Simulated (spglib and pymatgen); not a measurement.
## LaCdPd structure problem

A powder of LaCdPd is hexagonal.

Simulated powder pattern, Cu Kα, λ = 1.54184 Å (kinematic, ideal powder, no thermal factors, no anomalous dispersion; the 18 strongest lines at most, above 1 %, up to 2θ = 90°):

```
2θ (°)  I/Imax (%)
------  ----------
31.64          100
34.41           98
35.33           54
40.26           35
41.75           32
43.84           28
48.86          9.9
53.97           17
57.52           26
61.03           19
63.43          7.0
64.51           31
67.72          7.4
67.81          7.9
72.91          8.6
74.19          6.8
74.48          9.8
80.29          7.0
```

Question: What lattice and cell parameters give these lines?

Answer: Centring P, a = 7.760 Å, b = 7.760 Å, c = 4.130 Å, α = 90.00°, β = 90.00°, γ = 120.00°. Lines: 31.64° (1 1 -2 1), 34.41° (2 0 -2 1), 35.33° (2 1 -3 0), 40.26° (3 0 -3 0), 41.75° (2 1 -3 1), 43.84° (0002), 48.86° (3 1 -4 0), 53.97° (3 1 -4 1), 57.52° (2 1 -3 2), 61.03° (3 0 -3 2), 63.43° (4 1 -5 0), 64.51° (3 2 -5 1), 67.72° (3 1 -4 2), 67.81° (4 1 -5 1), 72.91° (1 1 -2 3), 74.19° (5 0 -5 1), 74.48° (2 0 -2 3), 80.29° (4 1 -5 2). The structure behind the pattern has space group P-62m (No. 189); the lines alone need not fix it.

Structure: Materials Project mp-1078614, relaxed with DFT. (spglib and pymatgen; tolerance 0.01 Å.)
